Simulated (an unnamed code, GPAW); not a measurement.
**Dielectric function and optical constants of V2SeS (model structure)**

Aim: the dielectric function of V2SeS (model structure), and the optical constants that follow from it. The structure is a model built here, which may or may not match a known phase. It was built so: 1 of the 2 Se atoms of the cell replaced by S in the P6_3/mmc structure of VSe. The cell is first relaxed with the unnamed code.

Program: GPAW 26.7.0. Level of theory: DFT, PBE, plane-wave PAW (GPAW data sets), scalar-relativistic, RPA, optical limit. Results are calculated unless marked as measured.

### 1. The structure

The structure is hexagonal, space group P-6m2 (No. 187). Conventional cell: a = 3.493 Å, b = 3.493 Å, c = 5.844 Å, α = 90.00°, β = 90.00°, γ = 120.00°. Se has 6 V at 2.49 Å nearest. V has 3 Se at 2.49 Å and 3 S at 2.49 Å nearest. Nearest to S lie 6 V at 2.49 Å. 1 of the 2 Se atoms of the cell replaced by S in the P6_3/mmc structure of VSe. Farther neighbours and most contacts between anions are not listed.

### 2. Relaxation

Spectra hang on bond lengths, so the cell is first brought to its minimum.

This step: DFT, PBE, plane-wave PAW, default files, scalar-relativistic, relaxation (unnamed code).

File input.yaml:

```yaml
crystal:
  lattice:
    - [3.4934340694, -2.9e-09, 0.0]
    - [-1.7467170322, 3.025402652, 0.0]
    - [0.0, 0.0, 5.84384615]
  atoms:
    - { symbol: Se, position: [0.3333333333, 0.6666666667, 0.25] }
    - { symbol: V, position: [0.0, 0.0, 0.5], spin: 2.0 }
    - { symbol: V, position: [0.0, 0.0, 0.0], spin: 2.0 }
    - { symbol: S, position: [0.6666666667, 0.3333333333, 0.75] }
magnetization:
  spin_polarized: true
kpoints:
  mp_grid: { grid: [7, 7, 4] }
scf:
  occupations: { method: fermi_dirac, width: 0.05 }
hamiltonian:
  xc: pbe
output:
  forces: true
  stress: true
relax:
  f_tol: 0.02
  max_steps: 50
  cell: {}
```

Command:

```bash
$ dft run input.yaml --threads 1 --pin off --max-ram 4096MiB --backend cpu --events-out ev --progress --plain --runs-dir out
```

Numbers of over 12 decimals in the logs are rounded to 6 here.

The log of the run:

```text
Engine: dft, x86_64-unknown-linux-gnu
Pseudopotentials: kind: paw
Pseudopotential: Se, paw, valence charge 16, recommended cutoff 420 eV (normal), Se.paw
Pseudopotential: V, paw, valence charge 13, recommended cutoff 420 eV (normal), V.paw
Pseudopotential: S, paw, valence charge 6, recommended cutoff 420 eV (normal), S.paw
Functional definition: PBE
  parameter kappa = 0.804
  parameter beta = 0.066725
  exchange = pbe_x(kappa = kappa, mu = beta*pi^2/3)
  correlation = pbe_c(beta = beta)
Crystal: 4 atoms, lattice volume = 61.764 Å³
Basis set: ecut = 420 eV, 1189 PW (Γ), exchange–correlation on 48×48×80 points (8 copies of the dense FFT grid, shifted against one another)
Bands: 32, of which v1, the nominal top of the filled ones, is band 24 counted from 1 (23 counted from 0)
Symmetry: 12 space group operations
Space group: P-6m2 (ITA 187), of the structure as read, at distance tolerance 4.0e-5 Å
Magnetic group: BNS 187.209 (UNI 1439), of the structure as read, at distance tolerance 4.0e-5 Å
k-points: 24 of 196 (time reversal used)
Non-local potential: Se, projectors of the file, l = 0: 2, l = 1: 2, l = 2: 3, l = 3: 1
Non-local potential: V, projectors of the file, l = 0: 3, l = 1: 2, l = 2: 3, l = 3: 1
Non-local potential: S, projectors of the file, l = 0: 2, l = 1: 2, l = 2: 2
PAW form: soft (Blöchl's): semilocal exchange-correlation on the pseudo side does not see the compensation charge
PAW one-centre angular grid: Se, 590 points (default); XC on 64 Gauss nodes
PAW one-centre angular grid: V, 590 points (default); XC on 64 Gauss nodes
PAW one-centre angular grid: S, 110 points (default); XC on 64 Gauss nodes
Initial density: superposition of atomic densities (chi_scale 0.1, normalization cell, long waves kept (reshape's long-wave potential 0.03 eV rms))
Starting moments: Σ|m| = 4 μB on 2 of 4 sites
Initial wavefunctions: pseudopotential atomic-orbital guess
Functional: x = pbe(κ = 0.804, μ = 0.219515), c = pbe(β = 0.066725)
SCF iter   1: F=—  HF=-12196.663425 eV  |F-HF|=—  |Δ(HF+E_count)|=         —  Δρ=4.78e-2 (↑4.78e-2 ↓3.73e-2)  dr2=5.47e0  dr2_m=1.29e-1  M=3.849 μB ∫|m|=4.005 μB  β_m=0.30  ethr=3.10e-3  ⟨swp⟩=5.1  Hψ=5452  notcnv=0
Mixer restart at iter 1: flushing history
preconditioner: auto → Kerker (q_TF=auto, 2.616 Å⁻¹)  [metal: Δε(μ)=0.030 eV  Ē_g=7.636 eV  σ=0.050 eV  W_gap=0.15  n_scr=22 (ndim 8)  ℏωp=22.2 eV  f_vac=0.000  D(μ)=4.55/eV (n_scr^D=42)]
spin=Collinear: Kerker preconditioning applied to the charge; magnetization (m = ρ↑ − ρ↓) channel mixes plain (no charge-response kernel on spin).
SCF iter   2: F=—  HF=-12197.860069 eV  |F-HF|=—  |Δ(HF+E_count)|=    1.20e0  Δρ=3.01e-2 (↑3.01e-2 ↓2.63e-2)  dr2=2.69e0  dr2_m=6.93e-2  M=3.828 μB ∫|m|=3.978 μB  β_m=0.56  ethr=3.10e-3  ⟨swp⟩=2.1  Hψ=2451  notcnv=0  defer=31
SCF iter   3: F=—  HF=-12198.374790 eV  |F-HF|=—  |Δ(HF+E_count)|=   5.15e-1  Δρ=8.96e-3 (↑8.96e-3 ↓8.20e-3)  dr2=2.73e-1  dr2_m=8.21e-3  M=3.839 μB ∫|m|=3.978 μB  β_m=0.70  ethr=3.10e-3  ⟨swp⟩=2.7  Hψ=2491  notcnv=0  defer=31
SCF iter   4: F=—  HF=-12198.267071 eV  |F-HF|=—  |Δ(HF+E_count)|=         —  Δρ=6.12e-3 (↑6.12e-3 ↓2.75e-3)  dr2=4.09e-2  dr2_m=2.83e-3  M=3.796 μB ∫|m|=3.925 μB  β_m=0.70  ethr=5.70e-4  ⟨swp⟩=2.3  Hψ=2702  notcnv=0  defer=32
Mixer restart at iter 4: flushing history
SCF iter   5: F=—  HF=-12198.297049 eV  |F-HF|=—  |Δ(HF+E_count)|=   3.00e-2  Δρ=1.36e-3 (↑1.36e-3 ↓1.22e-3)  dr2=6.29e-3  dr2_m=4.03e-5  M=3.799 μB ∫|m|=3.928 μB  β_m=0.76  ethr=8.53e-5  ⟨swp⟩=2.0  Hψ=2953  notcnv=0  defer=32
SCF iter   6: F=—  HF=-12198.297596 eV  |F-HF|=—  |Δ(HF+E_count)|=   5.47e-4  Δρ=1.25e-3 (↑1.25e-3 ↓6.57e-4)  dr2=2.36e-3  dr2_m=2.11e-4  M=3.777 μB ∫|m|=3.903 μB  β_m=0.78  ethr=1.31e-5  ⟨swp⟩=2.0  Hψ=2923  notcnv=0  defer=32
SCF iter   7: F=—  HF=-12198.297321 eV  |F-HF|=—  |Δ(HF+E_count)|=   2.74e-4  Δρ=5.38e-4 (↑5.38e-4 ↓3.02e-4)  dr2=5.38e-4  dr2_m=1.44e-5  M=3.779 μB ∫|m|=3.904 μB  β_m=0.89  ethr=4.92e-6  ⟨swp⟩=2.0  Hψ=2621  notcnv=0  defer=32
SCF iter   8: F=—  HF=-12198.297500 eV  |F-HF|=—  |Δ(HF+E_count)|=   1.78e-4  Δρ=1.37e-4 (↑1.37e-4 ↓1.21e-4)  dr2=8.45e-5  dr2_m=2.66e-6  M=3.777 μB ∫|m|=3.902 μB  β_m=0.94  ethr=1.12e-6  ⟨swp⟩=2.0  Hψ=1972  notcnv=0  defer=32
SCF iter   9: F=—  HF=-12198.297500 eV  |F-HF|=—  |Δ(HF+E_count)|=   5.56e-7  Δρ=6.45e-5 (↑6.45e-5 ↓2.99e-5)  dr2=6.79e-6  dr2_m=6.17e-7  M=3.776 μB ∫|m|=3.901 μB  β_m=0.79  ethr=1.76e-7  ⟨swp⟩=2.0  Hψ=2602  notcnv=0  defer=32
SCF iter  10: F=—  HF=-12198.297496 eV  |F-HF|=—  |Δ(HF+E_count)|=   3.73e-6  Δρ=2.68e-5 (↑2.68e-5 ↓1.34e-5)  dr2=1.08e-6  dr2_m=1.03e-7  M=3.775 μB ∫|m|=3.900 μB  β_m=0.90  ethr=1.41e-8  ⟨swp⟩=2.0  Hψ=2610  notcnv=0  defer=32
SCF iter  11: F=—  HF=-12198.297496 eV  |F-HF|=—  |Δ(HF+E_count)|=   6.96e-8  Δρ=8.84e-6 (↑8.84e-6 ↓5.59e-6)  dr2=1.65e-7  dr2_m=1.28e-8  M=3.775 μB ∫|m|=3.900 μB  β_m=0.95  ethr=2.26e-9  ⟨swp⟩=2.5  Hψ=2173  notcnv=0  defer=32
SCF iter  12: F=-12198.297496 eV  HF=-12198.297496 eV  |F-HF|=5.26e-9  |Δ(HF+E_count)|=   7.40e-9  Δρ=2.63e-6 (↑2.63e-6 ↓1.56e-6)  dr2=1.28e-8  dr2_m=4.99e-10  M=3.775 μB ∫|m|=3.900 μB  ethr=2.08e-10  ⟨swp⟩=2.0  Hψ=4722  notcnv=0
SCF 1 converged in 12 iterations: F = -12198.297496 eV  dr2 = 1.28e-8
  greatest PAW one-centre occupation: 1.000 electrons in one spin orbital (limit 2), on the Se atom at site 0 (counted from 0), in its partial waves of l = 2
relax step   1: F+E_penalty+E_count = -12198.29749643 eV  Δ(F+E_penalty+E_count) = +0.000e0 eV  max|allowed force component| = 1.046e0 eV/Å  Δτ_max = 0.0000 Å  P = +4.706 GPa  Ω = 61.764 Å³  (12 SCF iters, dr2 threshold 1.00e-7 eV, accepted)
Crystal: 4 atoms, lattice volume = 63.806 Å³
Basis set: ecut = 420 eV, 1237 PW (Γ), exchange–correlation on 48×48×80 points (8 copies of the dense FFT grid, shifted against one another)
Initial density: handed on by an earlier stage of this run
Starting moments: Σ|m| = 4 μB on 2 of 4 sites; this step starts from the density that it was given
Initial wavefunctions: those handed on with the density
iter 1 solved again at ethr=3.15e-4 eV; its pass at ethr=3.10e-3 eV (dr2=1.51e-1 eV) is discarded
SCF iter   1: F=—  HF=-12198.453423 eV  |F-HF|=—  |Δ(HF+E_count)|=         —  Δρ=1.21e-2 (↑1.21e-2 ↓8.52e-3)  dr2=1.52e-1  dr2_m=4.78e-2  M=4.097 μB ∫|m|=4.232 μB  β_m=0.30  ethr=3.15e-4  ⟨swp⟩=1.0  Hψ=7592  notcnv=0
preconditioner: auto → Kerker (q_TF=auto, 2.602 Å⁻¹)  [metal: Δε(μ)=0.007 eV  Ē_g=7.643 eV  σ=0.050 eV  W_gap=0.03  n_scr=22 (ndim 8)  ℏωp=21.8 eV  f_vac=0.000  D(μ)=3.29/eV (n_scr^D=34)]
[...]
SCF iter   7: F=—  HF=-12198.480837 eV  |F-HF|=—  |Δ(HF+E_count)|=   2.39e-6  Δρ=4.96e-5 (↑4.96e-5 ↓2.87e-5)  dr2=4.20e-6  dr2_m=2.09e-7  M=3.955 μB ∫|m|=4.084 μB  β_m=0.93  ethr=7.87e-8  ⟨swp⟩=2.0  Hψ=1979  notcnv=0  defer=16
SCF iter   8: F=—  HF=-12198.480839 eV  |F-HF|=—  |Δ(HF+E_count)|=   1.41e-6  Δρ=2.00e-5 (↑2.00e-5 ↓1.58e-5)  dr2=7.09e-7  dr2_m=5.71e-8  M=3.955 μB ∫|m|=4.084 μB  β_m=0.95  ethr=8.75e-9  ⟨swp⟩=2.0  Hψ=2388  notcnv=0  defer=16
SCF iter   9: F=-12198.480839 eV  HF=-12198.480839 eV  |F-HF|=1.44e-7  |Δ(HF+E_count)|=   8.79e-8  Δρ=1.16e-5 (↑1.16e-5 ↓4.77e-6)  dr2=2.18e-7  dr2_m=1.53e-8  M=3.955 μB ∫|m|=4.084 μB  ethr=8.33e-10  ⟨swp⟩=2.4  Hψ=5213  notcnv=0
SCF 3 converged in 9 iterations: F = -12198.480839 eV  dr2 = 2.18e-7
relax step   3: F+E_penalty+E_count = -12198.48083864 eV  Δ(F+E_penalty+E_count) = -4.959e-2 eV  max|allowed force component| = 7.505e-2 eV/Å  Δτ_max = 0.0842 Å  P = -0.799 GPa  Ω = 65.248 Å³  energy of the carried Pulay correction = -9.201e-4 eV  (9 SCF iters, dr2 threshold 4.00e-7 eV, accepted)
[...]
relax step   4: F+E_penalty+E_count = -12198.48466235 eV  Δ(F+E_penalty+E_count) = -3.824e-3 eV  max|allowed force component| = 8.749e-4 eV/Å  Δτ_max = 0.0077 Å  P = -0.115 GPa  Ω = 64.730 Å³  energy of the carried Pulay correction = -7.864e-4 eV  (6 SCF iters, dr2 threshold 4.00e-7 eV, accepted)
[...]
relax step   5: F+E_penalty+E_count = -12198.48474338 eV  Δ(F+E_penalty+E_count) = -8.103e-5 eV  max|allowed force component| = 1.489e-3 eV/Å  Δτ_max = 0.0003 Å  P = -0.003 GPa  Ω = 64.639 Å³  energy of the carried Pulay correction = -7.629e-4 eV  (7 SCF iters, dr2 threshold 5.58e-8 eV, accepted)
Initial wavefunctions: pseudopotential atomic-orbital guess (no wavefunctions were taken with the density)
iter 1 solved again at ethr=7.24e-8 eV; its pass at ethr=3.10e-3 eV (dr2=3.48e-5 eV) is discarded
SCF iter   1: F=—  HF=-12198.484601 eV  |F-HF|=—  |Δ(HF+E_count)|=         —  Δρ=2.34e-4 (↑2.27e-4 ↓2.34e-4)  dr2=3.17e-6  dr2_m=3.30e-7  M=3.996 μB ∫|m|=4.127 μB  β_m=0.65  ethr=7.24e-8  ⟨swp⟩=3.0  Hψ=9432  notcnv=0
preconditioner: auto → Kerker (q_TF=auto, 2.144 Å⁻¹)  [metal: Δε(μ)=0.003 eV  Ē_g=7.640 eV  σ=0.050 eV  W_gap=0.02  n_scr=10 (ndim 8)  ℏωp=21.7 eV  f_vac=0.000  D(μ)=2.83/eV (n_scr^D=22)]
spin=Collinear: Kerker preconditioning applied to the charge; magnetization (m = ρ↑ − ρ↓) channel mixes plain (no charge-response kernel on spin).
SCF iter   2: F=—  HF=-12198.485384 eV  |F-HF|=—  |Δ(HF+E_count)|=   7.83e-4  Δρ=8.35e-5 (↑8.10e-5 ↓8.35e-5)  dr2=4.12e-7  dr2_m=3.96e-8  M=3.995 μB ∫|m|=4.127 μB  β_m=0.64  ethr=6.60e-9  ⟨swp⟩=2.2  Hψ=2067  notcnv=0
SCF iter   3: F=—  HF=-12198.485498 eV  |F-HF|=—  |Δ(HF+E_count)|=   1.13e-4  Δρ=6.39e-6 (↑6.39e-6 ↓4.82e-6)  dr2=1.22e-8  dr2_m=4.42e-9  M=3.995 μB ∫|m|=4.127 μB  β_m=0.62  ethr=8.58e-10  ⟨swp⟩=2.3  Hψ=2283  notcnv=0
SCF iter   4: F=—  HF=-12198.485498 eV  |F-HF|=—  |Δ(HF+E_count)|=   3.41e-7  Δρ=3.39e-6 (↑3.39e-6 ↓1.62e-6)  dr2=7.70e-9  dr2_m=1.93e-9  M=3.995 μB ∫|m|=4.127 μB  β_m=0.81  ethr=2.53e-11  ⟨swp⟩=2.0  Hψ=2605  notcnv=0
SCF iter   5: F=—  HF=-12198.485498 eV  |F-HF|=—  |Δ(HF+E_count)|=   4.30e-8  Δρ=7.18e-7 (↑7.18e-7 ↓6.67e-7)  dr2=6.81e-10  dr2_m=3.04e-11  M=3.995 μB ∫|m|=4.127 μB  β_m=0.84  ethr=1.60e-11  ⟨swp⟩=2.0  Hψ=2403  notcnv=0
SCF iter   6: F=—  HF=-12198.485502 eV  |F-HF|=—  |Δ(HF+E_count)|=   3.79e-6  Δρ=3.10e-7 (↑2.97e-7 ↓3.10e-7)  dr2=1.06e-10  dr2_m=2.86e-11  M=3.995 μB ∫|m|=4.127 μB  β_m=0.87  ethr=1.42e-12  ⟨swp⟩=2.7  Hψ=2844  notcnv=0
SCF iter   7: F=—  HF=-12198.485502 eV  |F-HF|=—  |Δ(HF+E_count)|=  3.17e-10  Δρ=3.89e-7 (↑3.89e-7 ↓1.36e-7)  dr2=1.72e-10  dr2_m=1.40e-11  M=3.995 μB ∫|m|=4.127 μB  β_m=0.84  ethr=1.00e-12  ⟨swp⟩=2.0  Hψ=1980  notcnv=0
SCF iter   8: F=—  HF=-12198.485502 eV  |F-HF|=—  |Δ(HF+E_count)|=  1.51e-10  Δρ=7.34e-8 (↑7.34e-8 ↓7.15e-8)  dr2=1.86e-11  dr2_m=1.20e-13  M=3.995 μB ∫|m|=4.127 μB  β_m=0.87  ethr=1.00e-12  ⟨swp⟩=2.1  Hψ=1857  notcnv=0
SCF iter   9: F=-12198.485502 eV  HF=-12198.485502 eV  |F-HF|=1.82e-12  |Δ(HF+E_count)|=  1.64e-11  Δρ=4.25e-8 (↑4.25e-8 ↓3.14e-8)  dr2=4.61e-12  dr2_m=8.22e-14  M=3.995 μB ∫|m|=4.127 μB  ethr=1.00e-12  ⟨swp⟩=2.4  Hψ=4346  notcnv=0
SCF 6 converged in 9 iterations: F = -12198.485502 eV  dr2 = 4.61e-12
relax step   6: F+E_penalty+E_count = -12198.48550193 eV  Δ(F+E_penalty+E_count) = -7.585e-4 eV  max|allowed force component| = 1.491e-3 eV/Å  Δτ_max = 0.0000 Å  P = +0.000 GPa  Ω = 64.639 Å³  stress off target by 3.12e-3 GPa  SCF on the basis re-selected at this cell (its energy is not comparable with the rows above)  (9 SCF iters)
basis re-selected at this cell: Δ(F+E_penalty+E_count) = -7.585e-4 eV, ΔP = +0.003 GPa vs the last step (what re-selecting the basis moved, of the pressure what is left beyond the Pulay correction that the steps carried, after the strain that the cell walked since its last selection, with what the two solves' SCF thresholds leave and, on support functions, any second-order correction that the steps lacked; it is no m [...]
an SCF from antiferromagnetic starting moments (0.00, -2.00, 2.00, 0.00 Bohr magnetons, atom by atom) was not made, so that it is not known whether that order lies lower: the deck asks for what bars it, or types moments that do (magnetization.spin_polarized, in the input reference, names some of the keys), or the run goes by scf.lower_state_search: light, the default, which as a rule tries one only behind a close tha [...]
SCF converged after 9 iterations
Magnetization: 3.9953 μB (25.9976 up, 22.0024 down)
Absolute magnetization: 4.1238 μB (∫|ρ↑−ρ↓|, with the PAW one-centre terms)
Spin contamination: 0.0313 ħ² per cell (⟨S²⟩ above its minimum at these occupations)
Per-site moments (μB) at R_I (Å): [(-0.021947, 1.076567), (1.646851, 1.011246), (1.646851, 1.011246), (-0.00657414, 1.011246)]
Free energy (F): -12198.485502 eV
Harris-Foulkes:  -12198.485502 eV  (|F-HF|=1.82e-12)
Internal energy: -12198.462496 eV  (E = F + TS)
E sigma→0 (E₀):  -12198.473999 eV
Entropy (-TS):   -0.023006 eV (-5.751 meV/atom)
Fermi energy:    13.735013 eV
--- Per-component energies (eV) ---
  E_band       = -665.889145
  E_kinetic    = 902.242972
  E_local      = -4577.704932  (includes V_loc(G=0)·N_el)
  E_nonlocal   = -650.803873
  E_hartree    = 2183.886204
  E_xc         = -462.702645
  E_vxc        = -517.195388  (∫ρ·V_xc dr)
  E_paw        = -4743.045357  (= ΣΔE_a)
  E_vpaw       = -190.200238  (= ΣTr[D̂ρ^β])
  E_aug_tail   = -0.000046  (compensation charges beyond the density's cutoff)
  E_ewald      = -4850.334820
  E_smearing   = -0.023006  (= −TS)
  E_closure    = -0.000000  (closes the sum)
  Σ components = -12198.485502   (vs F -12198.485502, Δ=0.00e0)
--- Forces (eV/Å), atoms counted from 1 ---
  atom   1  Se    -0.00000000    -0.00000000    -0.00000000
  atom   2  V     -0.00000000    -0.00000000     0.00149074
  atom   3  V      0.00000000    -0.00000000    -0.00149074
  atom   4  S     -0.00000000     0.00000000     0.00000000
  max |Σ_I F_I| component: 2.54e-17 eV/Å
--- Stress (GPa, compression-positive) ---
        0.002256       0.000000      -0.000000
        0.000000       0.002256       0.000000
       -0.000000       0.000000      -0.003118
  P = ⅓ Tr σ = 0.0005 GPa (0.005 kbar)
--- Relaxed structure (5 steps of the walk, 5 accepted, 1 SCFs on fresh bases) ---
  F+E_penalty+E_count = -12198.48550193 eV   max|allowed force component| = 1.491e-3 eV/Å   (the final SCF, on the basis selected at the relaxed cell)
  cell:  # Å, volume = 64.6391 Å³
    - [3.566534, -2.953919398340107e-9, 0.0]
    - [-1.783267, 3.088709, 0.0]
    - [0.0, 0.0, 5.867757]
  atoms:
    - { symbol: Se, position: [0.333333, 0.666667, 0.25] }
    - { symbol: V, position: [0, 0, 0.523279] }
    - { symbol: V, position: [0, 0, -0.023279] }
    - { symbol: S, position: [0.666667, 0.333333, 0.75] }
```

The job ended after 37 s (1 thread of Intel Xeon Platinum 8488C (Sapphire Rapids), shared host; peak memory 0.44 GiB).

The steps of the relaxation:

| step | energy less that of the first step (eV) | largest force component (eV/Å) | pressure (GPa) | volume (Å³) |
| --- | --- | --- | --- | --- |
| 1 | 0.0000 | 1.0457 | 4.71 | 61.76 |
| 2 | -0.1338 | 0.6348 | 1.65 | 63.81 |
| 3 | -0.1833 | 0.0751 | -0.80 | 65.25 |
| 4 | -0.1872 | 0.0009 | -0.12 | 64.73 |
| 5 | -0.1872 | 0.0015 | 0.00 | 64.64 |
| 6* | -0.1880 | 0.0015 | 0.00 | 64.64 |

Relaxation steps marked * repeat the geometry before them on a plane-wave basis chosen anew for their cell, so energy and pressure can jump there.

Forces are held to the 12 operations that the run works with; a distortion that breaks them can't arise in this run.

| conventional cell, symmetrised | before | after | change |
| --- | --- | --- | --- |
| a (Å) | 3.493 | 3.567 | +2.1 % |
| b (Å) | 3.493 | 3.567 | +2.1 % |
| c (Å) | 5.844 | 5.868 | +0.4 % |
| volume (Å³/atom) | 15.44 | 16.16 | +4.7 % |

The atoms that moved most (Å, as changes of fractional coordinates times the final cell):

| atom | dx | dy | dz | length |
| --- | --- | --- | --- | --- |
| V2 | 0.000 | 0.000 | 0.137 | 0.137 |
| V3 | 0.000 | 0.000 | -0.137 | 0.137 |

Final coordinates:

```
Se V S
1.0
     3.56653    0.00000    0.00000
    -1.78327    3.08871    0.00000
     0.00000    0.00000    5.86776
Se V S
1 2 1
Cartesian
  0.0000 2.0591 1.4669
  0.0000 0.0000 3.0705
  0.0000 0.0000 -0.1366
  1.7833 1.0296 4.4008
```

The relaxation ends with a largest force component of 0.0015 eV/Å and a pressure of 0.00 GPa.

(Continued in part 2 of 3.)

[Machine, clock and banner lines and Python warnings are left out of the logs.]

[Logs are printed without paths, hosts, clocks, repeated set-up lines and the standing remarks that a program may print on its own settings, such as how far it seeks lower states.]

[Hosts, paths, dates, database ids (printed as entryN), source tags and the programs' standing remarks are cut or masked in the printed files.]
